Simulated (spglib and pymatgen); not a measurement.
# TiSnSb in Fddd

Space group Fddd, origin choice 1 (No. 70); a = 5.483 Å, b = 9.810 Å, c = 19.493 Å, α = β = γ = 90.00°

```
atom  site  symmetry       x       y       z
----  ----  --------  ------  ------  ------
Ti     16g       ..2  0.0000  0.0000  0.1265
Sn     16f       .2.  0.0000  0.1668  0.0000
Sb     16g       ..2  0.0000  0.0000  0.4225
```

Expand the sites to the full conventional cell.

48 atoms, in fractional coordinates:

| atom | x | y | z |
|---|---|---|---|
| Ti | 0.0000 | 0.0000 | 0.1265 |
| Ti | 0.0000 | 0.0000 | 0.8735 |
| Ti | 0.0000 | 0.5000 | 0.3735 |
| Ti | 0.0000 | 0.5000 | 0.6265 |
| Ti | 0.2500 | 0.2500 | 0.1235 |
| Ti | 0.2500 | 0.2500 | 0.3765 |
| Ti | 0.2500 | 0.7500 | 0.6235 |
| Ti | 0.2500 | 0.7500 | 0.8765 |
| Ti | 0.5000 | 0.0000 | 0.3735 |
| Ti | 0.5000 | 0.0000 | 0.6265 |
| Ti | 0.5000 | 0.5000 | 0.1265 |
| Ti | 0.5000 | 0.5000 | 0.8735 |
| Ti | 0.7500 | 0.2500 | 0.6235 |
| Ti | 0.7500 | 0.2500 | 0.8765 |
| Ti | 0.7500 | 0.7500 | 0.1235 |
| Ti | 0.7500 | 0.7500 | 0.3765 |
| Sn | 0.0000 | 0.1668 | 0.0000 |
| Sn | 0.0000 | 0.3332 | 0.5000 |
| Sn | 0.0000 | 0.6668 | 0.5000 |
| Sn | 0.0000 | 0.8332 | 0.0000 |
| Sn | 0.2500 | 0.0832 | 0.2500 |
| Sn | 0.2500 | 0.4168 | 0.2500 |
| Sn | 0.2500 | 0.5832 | 0.7500 |
| Sn | 0.2500 | 0.9168 | 0.7500 |
| Sn | 0.5000 | 0.1668 | 0.5000 |
| Sn | 0.5000 | 0.3332 | 0.0000 |
| Sn | 0.5000 | 0.6668 | 0.0000 |
| Sn | 0.5000 | 0.8332 | 0.5000 |
| Sn | 0.7500 | 0.0832 | 0.7500 |
| Sn | 0.7500 | 0.4168 | 0.7500 |
| Sn | 0.7500 | 0.5832 | 0.2500 |
| Sn | 0.7500 | 0.9168 | 0.2500 |
| Sb | 0.0000 | 0.0000 | 0.4225 |
| Sb | 0.0000 | 0.0000 | 0.5775 |
| Sb | 0.0000 | 0.5000 | 0.0775 |
| Sb | 0.0000 | 0.5000 | 0.9225 |
| Sb | 0.2500 | 0.2500 | 0.6725 |
| Sb | 0.2500 | 0.2500 | 0.8275 |
| Sb | 0.2500 | 0.7500 | 0.1725 |
| Sb | 0.2500 | 0.7500 | 0.3275 |
| Sb | 0.5000 | 0.0000 | 0.0775 |
| Sb | 0.5000 | 0.0000 | 0.9225 |
| Sb | 0.5000 | 0.5000 | 0.4225 |
| Sb | 0.5000 | 0.5000 | 0.5775 |
| Sb | 0.7500 | 0.2500 | 0.1725 |
| Sb | 0.7500 | 0.2500 | 0.3275 |
| Sb | 0.7500 | 0.7500 | 0.6725 |
| Sb | 0.7500 | 0.7500 | 0.8275 |

Structure: Materials Project mp-7126, relaxed with DFT. (spglib and pymatgen; tolerance 0.01 Å.)
